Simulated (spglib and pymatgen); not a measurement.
```cif
data_Pt12Sb16Zr12
_chemical_formula_sum 'Zr12 Sb16 Pt12'
_space_group_name_H-M_alt 'I-43d'
_space_group_IT_number 220
_space_group_name_Hall 'I -4bd 2c 3'
_cell_length_a 9.44434
_cell_length_b 9.44434
_cell_length_c 9.44434
_cell_angle_alpha 90.000
_cell_angle_beta 90.000
_cell_angle_gamma 90.000
loop_
_atom_site_label
_atom_site_type_symbol
_atom_site_symmetry_multiplicity
_atom_site_Wyckoff_symbol
_atom_site_fract_x
_atom_site_fract_y
_atom_site_fract_z
_atom_site_occupancy
Zr1 Zr 12 a 0.00000 0.25000 0.37500 1
Sb1 Sb 16 c 0.09004 0.09004 0.09004 1
Pt1 Pt 12 b 0.12500 0.50000 0.25000 1
```

Problem. Describe the stacking of atomic layers parallel to (111) and the surface mesh of an ideal cut.

Solution. Surface mesh 13.356 Å × 13.356 Å, angle 120.0°, area 154.49 Å². The stacking repeats (up to a lateral shift) every 2.726 Å. Layers (atoms within 0.1 Å grouped), per mesh:

| layer | height (Å) | atoms | gap to next (Å) |
|---|---|---|---|
| 1 | 0.00 | Sb | 0.57 |
| 2 | 0.57 | Zr3 Pt3 | 0.19 |
| 3 | 0.76 | Sb3 | 0.60 |
| 4 | 1.36 | Sb | 0.57 |
| 5 | 1.94 | Pt3 Zr3 | 0.19 |
| 6 | 2.13 | Sb3 | 0.60 |

Coordinates from mp-1207448 of the Materials Project (computed, not measured). (spglib and pymatgen; tolerance 0.01 Å.)
